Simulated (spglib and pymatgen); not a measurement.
# Sr₆Li₂₃: a form to analyse

Consider the following.

```yaml
crystal:
  lattice:
    - [0.00000, 7.42286, 7.42286]
    - [7.42286, 0.00000, 7.42286]
    - [7.42286, 7.42286, 0.00000]
  atoms:
    - { symbol: Li, position: [0.50000, 0.50000, 0.50000] }
    - { symbol: Li, position: [0.50000, 0.50000, 0.00000] }
    - { symbol: Li, position: [0.00000, 0.00000, 0.50000] }
    - { symbol: Li, position: [0.00000, 0.50000, 0.50000] }
    - { symbol: Li, position: [0.50000, 0.00000, 0.00000] }
    - { symbol: Li, position: [0.50000, 0.00000, 0.50000] }
    - { symbol: Li, position: [0.00000, 0.50000, 0.00000] }
    - { symbol: Li, position: [0.62169, 0.13493, 0.62169] }
    - { symbol: Li, position: [0.37831, 0.86507, 0.37831] }
    - { symbol: Li, position: [0.37831, 0.37831, 0.37831] }
    - { symbol: Li, position: [0.62169, 0.62169, 0.62169] }
    - { symbol: Li, position: [0.13493, 0.62169, 0.62169] }
    - { symbol: Li, position: [0.86507, 0.37831, 0.37831] }
    - { symbol: Li, position: [0.37831, 0.37831, 0.86507] }
    - { symbol: Li, position: [0.62169, 0.62169, 0.13493] }
    - { symbol: Li, position: [0.82224, 0.53328, 0.82224] }
    - { symbol: Li, position: [0.17776, 0.46672, 0.17776] }
    - { symbol: Li, position: [0.17776, 0.17776, 0.17776] }
    - { symbol: Li, position: [0.82224, 0.82224, 0.82224] }
    - { symbol: Li, position: [0.53328, 0.82224, 0.82224] }
    - { symbol: Li, position: [0.46672, 0.17776, 0.17776] }
    - { symbol: Li, position: [0.17776, 0.17776, 0.46672] }
    - { symbol: Li, position: [0.82224, 0.82224, 0.53328] }
    - { symbol: Sr, position: [0.20602, 0.20602, 0.79398] }
    - { symbol: Sr, position: [0.79398, 0.79398, 0.20602] }
    - { symbol: Sr, position: [0.79398, 0.20602, 0.20602] }
    - { symbol: Sr, position: [0.20602, 0.79398, 0.79398] }
    - { symbol: Sr, position: [0.20602, 0.79398, 0.20602] }
    - { symbol: Sr, position: [0.79398, 0.20602, 0.79398] }
```

### Question
Reduce this cell to its standard setting and name the space group.

### Answer
Cubic, point group m-3m, Pearson symbol cF116; the primitive cell holds 29 atoms. Sites, in one of the equivalent choices of origin:

Space group Fm-3m (No. 225); a = 14.846 Å, b = 14.846 Å, c = 14.846 Å, α = 90.00°, β = 90.00°, γ = 90.00°

| atom | site | symmetry | x | y | z |
|---|---|---|---|---|---|
| Li | 4b | m-3m | 0.5000 | 0.5000 | 0.5000 |
| Li | 24d | m.mm | 0.0000 | 0.2500 | 0.2500 |
| Li | 32f | .3m | 0.3783 | 0.3783 | 0.3783 |
| Li | 32f | .3m | 0.1778 | 0.1778 | 0.1778 |
| Sr | 24e | 4m.m | 0.0000 | 0.0000 | 0.2060 |

The structure is the DFT-relaxed one (GGA, GGA+U or r2SCAN) of Materials Project entry mp-2272. Worked out with spglib and pymatgen to 0.01 Å.
